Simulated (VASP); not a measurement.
# CaGaSnH: molecular dynamics, part 3 of 3

Aim: follow CaGaSnH in time and read averages from the run. The start is a cell from a database of measured crystal structures.

VASP 6.6.1; PBEsol; plane waves and PAW (Sn, Ga, Ca_pv, H).

So far. Step 2 (Relax the host): An edge changed by 4 % against the database cell. Step 3 (Relax the host again, on a new basis): The start already met the threshold, so nothing moved.

### Step 4. Molecular dynamics (continued)

From OUTCAR (step 4):

```text
 Found      1 irreducible k-points:

   k-points           NKPTS =      1   k-points in BZ     NKDIM =      1   number of bands    NBANDS=    259

   dimension x,y,z NGX =    48 NGY =   48 NGZ =   48
   dimension x,y,z NGXF=    96 NGYF=   96 NGZF=   96

   ENCUT  =  220.0 eV  16.17 Ry    4.02 a.u.  15.59 15.59 15.78*2*pi/ulx,y,z

   NELECT =     384.0000    total number of electrons

 E-fermi :   4.0462

 k-point     1 :       0.0000    0.0000    0.0000
  band No.  band energies     occupation
    ...
    188       3.5107      1.98879
    189       3.6952      1.93503
    190       3.7444      1.89751
    191       3.7892      1.84613
    192       3.9452      1.45275
    193       4.1791      0.43312
    194       4.2328      0.28242
    195       4.3788      0.07707
    196       4.4411      0.04294
    197       4.4675      0.03342
    ...

  Total       21.4454831     26.8542581     20.5357130     10.7073150     -1.1129994      0.1462720
  in kB       18.3816001     23.0176319     17.6018075      9.1775775     -0.9539869      0.1253743
  external PRESSURE =      19.6670132 kB  Pullay stress =       0.0000000 kB

  energy-cutoff  :      220.00
  volume of cell :     1869.23
      direct lattice vectors                 reciprocal lattice vectors
    -4.348116823  7.531159254  9.513686064    -0.057496155  0.033195421  0.052555865
     8.696233645  0.000000000  9.513686064     0.057496155 -0.033195421  0.052555865
     6.522175234 11.296738881  0.000000000     0.038330770  0.066390841 -0.035037243

 POSITION                                       TOTAL-FORCE (eV/Angst)
 -----------------------------------------------------------------------------------
      2.03090      1.47719      2.39589        -0.432499     -0.426222     -0.472907
      0.02559      5.09643      7.20443         0.897499      0.338938     -0.542627
      6.52090      1.20656      7.21286        -0.490181     -0.926044     -0.278474
      4.17233      4.55523      2.74728        -0.231700      1.186992     -1.056257
      4.55573      5.48393      7.10589         0.836733      0.628086     -0.407899
      4.39581      4.77084     11.45064        -0.683641     -0.455222     -0.270212
      2.40452      8.42911      7.05888        -0.688313      0.132243     -0.233377
      2.55798      8.74390     11.36425         0.092862     -0.217295      0.185178
      8.25898      5.17691      6.44790        -0.555158     -0.782485      0.313742
      8.70635      5.48465     11.16373         1.420143     -0.593902      1.827246
      6.49806      8.40153      2.13196        -0.806832      0.707323     -0.519271
      6.60862      9.06725      6.91436        -0.348837      0.521374      0.032461
      6.74213      8.78104     11.35902        -0.264454      0.218811      0.289146
      6.29995      8.90948     16.56207         0.375890      0.388543      0.257936
      4.04342     12.46608      6.81446         0.485370     -0.244985      0.594304
      4.36172     12.71820     11.64284        -0.802319     -0.193614      0.527268
      7.16432     15.51292     15.95915         0.212781      0.424608      0.388291
     10.67602      8.84017     11.11189         0.154530     -0.164142      1.166117
      8.81128     12.49292      6.37070         1.012931      0.566847      0.542760
      8.25967     12.49725     11.80569        -0.216929      0.117522     -0.120045
      8.89991     12.82587     16.40231        -0.501926      0.175633     -0.686045
      6.55639     16.59673     12.39236         1.486988     -1.692208     -1.059007
     12.76397     12.81461     11.75657         1.055369     -0.721003     -1.652178
     11.01569     16.08672     16.61621        -1.382111      0.567432     -0.695366
      6.14434     11.17595      2.18430         1.122202     -0.217621      0.156803
      4.48900     15.08538      7.56135         0.518425     -1.215467      0.070727
     11.08031     10.39840      7.12762        -0.609375      2.252199      0.279909
      1.75620      3.86767      3.39836        -0.597438     -0.971911     -1.304141
      2.58717      4.10569      7.00500        -2.010509     -1.969346      0.663399
      8.68830     14.88938     12.73629         0.711565      0.730882      0.609869
     -0.30791      7.61474      7.72106         1.356464      0.158085      0.251055
     -0.04583      7.63591     11.66571         0.992815      1.703921      0.146595
      6.30301      3.68842      7.83121         0.860694      0.524612      0.339996
      6.75660      4.21367     12.29630         0.217765     -0.920448     -0.112399
      4.00160      7.42415      2.77650         0.529372     -0.155996     -0.724894
      4.60899      7.87538      8.36304        -0.231533     -0.390016      0.106254
      4.87126      7.22594     12.12293        -1.182403      0.343355     -0.512355
      4.30246      7.31783     16.73620         0.077911      0.313459      0.488271
[...]
-----------------------------------------------------------------------------------
    total drift:                                0.000921     -0.003225      0.006901

  FREE ENERGIE OF THE ION-ELECTRON SYSTEM (eV)
  ---------------------------------------------------
  free  energy   TOTEN  =      -329.3159233466 eV

  energy  without entropy=     -328.7778275016  energy(sigma->0) =     -329.04687542

[... 3 further parts left out ...]
```

Rows from the run:

```tsv
time (fs)	T (K)	potential (meV/atom)
0.5	1200	0.0
9.0	957	32.7
17.0	935	44.6
25.5	966	56.1
33.5	813	85.8
42.0	715	109.2
50.5	755	119.1
58.5	762	132.9
67.0	986	122.4
75.0	1046	131.8
83.5	1155	135.3
92.0	1295	133.2
100.0	1302	142.1
108.5	1219	157.4
116.5	1107	175.4
125.0	1182	173.7
```

Mean square displacement at the end: Sn 0.27 Å², Ga 0.35 Å², Ca 0.21 Å², H 0.57 Å².

This step gave:

```yaml
electronic_cycles: 3519
electrons: 384
mean_temperature_over_the_second_half: 1159 K
mean_potential_energy_over_the_second_half: -3.459 eV/atom
```

The pair distribution g(r) has structure finer than the step of the table below, so its rows give means over 0.25 Å, whole bins alone (the curve runs from 0.0429 to 5.96 Å). Peaks (Å: height): Sn-Sn 4.243: 2.77, 4.500: 4.29; Sn-Ga 2.614: 8.65, 4.843: 1.96; Sn-Ca 3.300: 4.58, 5.614: 1.59; Ga-Ga 4.329: 3.73, 4.671: 2.79; Ga-Ca 3.129: 3.80, 3.729: 1.92, 5.700: 1.42.

Second half of the stage. Pair distribution g(r) against r; means over each step:

```tsv
r (Å)	Sn-Sn	Sn-Ga	Sn-Ca	Ga-Ga	Ga-Ca	Ca-Ca
2.00	0	0	0	0	0	0
2.25	0	0.0535	0	0	0	0
2.50	0	4.37	0.00139	0	0.0293	0
2.75	0	5.55	0.201	0	0.941	0
3.00	0	0.496	2.14	0	3.02	0
3.25	0.0523	0.0298	3.98	0	3.20	0
3.50	0.102	0.00475	3.04	0.0613	1.80	0.164
3.75	0.451	0.0914	1.74	0.468	1.53	0.853
4.00	1.44	0.215	0.851	1.42	1.14	1.41
4.25	2.37	0.416	0.454	2.81	0.702	2.27
4.50	3.14	0.943	0.120	2.67	0.214	2.35
4.75	1.55	1.56	0.169	1.66	0.286	1.90
5.00	0.550	1.36	0.323	0.554	0.617	0.969
5.25	0.338	1.30	0.967	0.266	0.857	0.148
5.50	0.242	0.592	1.37	0.347	1.04	0.0591
5.75	0.310	0.555	1.30	0.550	1.18	0.391
```

From every step, with the plain mean of all displacements taken off; figures from the saved frames alone differ a little. Table of mean square displacement by time:

```tsv
time (fs)	Sn (Å²)	Ga (Å²)	Ca (Å²)	H (Å²)
5	8.5e-4	0.00110	0.0021	0.0554
10	0.00315	0.00405	0.00795	0.124
15	0.0065	0.0079	0.0171	0.138
20	0.0112	0.0127	0.0298	0.109
25	0.0173	0.0189	0.0454	0.0623
30	0.0246	0.0267	0.0630	0.0592
35	0.0331	0.0355	0.0815	0.127
40	0.0419	0.0441	0.0995	0.165
45	0.0509	0.0521	0.116	0.168
50	0.0605	0.0606	0.132	0.191
55	0.0701	0.0703	0.146	0.227
60	0.0801	0.0820	0.156	0.230
65	0.0908	0.0959	0.164	0.194
70	0.103	0.111	0.168	0.192
75	0.115	0.128	0.170	0.230
80	0.129	0.147	0.171	0.281
85	0.142	0.167	0.171	0.296
90	0.156	0.188	0.170	0.279
95	0.171	0.211	0.170	0.267
100	0.188	0.235	0.170	0.312
105	0.206	0.260	0.172	0.405
110	0.224	0.284	0.176	0.515
115	0.241	0.308	0.184	0.560
120	0.258	0.331	0.194	0.548
```

### Step 5. Results

* stage 1 (nhc, 1200 to 1200 K): mean temperature over the second half 1159 K

What this shows: Over the second half of the last stage the temperature averages 1159 K, against a target of 1200 K at its end. The stage lasts 124 fs, and over its second half the mean square displacements average 0.17 Å² for Sn, 0.21 Å² for Ga, 0.17 Å² for Ca and 0.35 Å² for H. In the last stage some displacements still grow at the end, so the places and amplitudes are not settled. The run is short and the cell small, so averages carry sampling noise and a crystal can overheat past its melting point. The potential energy still drifts in the second half, so the averages are not those of equilibrium. Pair distances beyond half the cell's width count periodic images.

Wall times in the study that this comes from, which may hold more runs than are used here (VASP, PBEsol, CaGaSnH), all on 1 × NVIDIA H100 80GB HBM3 (shared with other runs) with 1 MPI rank × 5 threads of AMD EPYC 7R13 (Zen 3), shared host:

| run | atoms | k-mesh | cutoff | runs | wall time |
| --- | --- | --- | --- | --- | --- |
| cell relaxation | 4 | 4×4×3 | 350 eV | 2 | 15 to 74 s each |
| dynamics of 250 steps | 96 | 1×1×1 | 220 eV | 1 | 83 min |

[Lines on the potential files, build, host, timing and source positions are cut from VASP's logs without a mark.]

[Logs are printed without paths, hosts, clocks, repeated set-up lines and the standing remarks that a program may print on its own settings, such as how far it seeks lower states.]

[Hosts, paths, dates, database ids (printed as entryN), source tags and the programs' standing remarks are cut or masked in the printed files.]

[Runs that stopped without an error message from VASP are left out.]
